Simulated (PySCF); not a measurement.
Gas-phase reaction: 3 AlCl3.H2O = 3 AlCl + 6 HCl + O3

Method: PySCF energies plus ideal-gas RRHO corrections (1 bar). † marks an energy on the PBE0/def2-TZVP geometry and frequencies. MP2 and CCSD(T) freeze the core. All species are closed-shell singlets. Adducts (AlCl3.H2O) have no counterpoise correction, and HF, PBE, BLYP, B3LYP and PBE0 lack dispersion. AlCl3.H2O: computed as isolated molecules; such fragments, hydroxides, amides, oligomers or adducts are transient or little studied in the gas. MP2 isn't extrapolated to the basis-set limit. CCSD(T) isn't extrapolated to the basis-set limit. Strong static correlation: O3. Warning, large T1 diagnostic: O3 (CCSD(T)/def2-SVP†).

r2SCAN/def2-TZVP† gives ΔH°(298 K) = 2291 kJ.

**Question.** What do BLYP/def2-TZVP†, MP2/def2-TZVPP†, CCSD(T)/def2-SVP† give?

**Answer.** BLYP/def2-TZVP†: 1947 kJ; MP2/def2-TZVPP†: 2303 kJ; CCSD(T)/def2-SVP†: 2219 kJ. For scale, ΔH°(298 K) is 2291 kJ at this level, 2258 kJ at ωB97M-V/def2-TZVP†, and runs from 1947 to 2421 kJ over the 20 levels computed.
